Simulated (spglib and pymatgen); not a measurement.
Space group Cmcm (No. 63); a = 13.1365 Å, b = 7.6276 Å, c = 9.4706 Å, α = 90.00°, β = 90.00°, γ = 90.00°

```
atom  site  symmetry       x       y       z
----  ----  --------  ------  ------  ------
Ce      8g       ..m  0.3344  0.3338  0.2500
Ga      4c       m2m  0.0000  0.1305  0.2500
Ga     16h         1  0.1656  0.1689  0.0777
Ga      8f       m..  0.0000  0.6652  0.0645
Ga      8g       ..m  0.1018  0.4410  0.2500
Ir      8e       2..  0.3291  0.0000  0.0000
Ir      4a     2/m..  0.0000  0.0000  0.0000
```

Task: Which lines does a powder of this crystal give with Co Kα radiation (λ = 1.79026 Å)?

Result: Simulated powder pattern, Co Kα, λ = 1.79026 Å (kinematic, ideal powder, no thermal factors, no anomalous dispersion; the 30 strongest lines at most, above 1 %, up to 2θ = 90°):

```
2θ (°)  d (Å)  I/Imax (%)    hkl
------  -----  ----------  -----
21.79   4.735          28  (002)
27.15   3.814          14  (020)
27.27   3.798          27  (310)
35.08   2.970          33  (022)
35.17   2.963          69  (312)
43.20   2.432          34  (023)
43.27   2.428          71  (313)
43.67   2.407          12  (421)
44.43   2.368          36  (004)
47.83   2.208         9.6  (132)
48.02   2.200          12  (512)
48.05   2.199         100  (330)
48.26   2.189          49  (600)
52.85   2.012          18  (024)
52.91   2.009          34  (314)
53.34   1.994          35  (332)
53.54   1.987          17  (602)
60.80   1.769          14  (042)
61.05   1.762          28  (622)
66.75   1.627          10  (623)
67.50   1.611          24  (334)
67.68   1.607          11  (604)
75.72   1.458          12  (026)
75.78   1.458          23  (316)
81.00   1.378          12  (352)
81.17   1.376          14  (642)
81.44   1.372          12  (912)
86.16   1.311          12  (353)
86.32   1.309          12  (643)
86.59   1.305          12  (913)
```

Coordinates from mp-1213877 of the Materials Project (computed, not measured). Worked out with spglib and pymatgen to 0.01 Å.
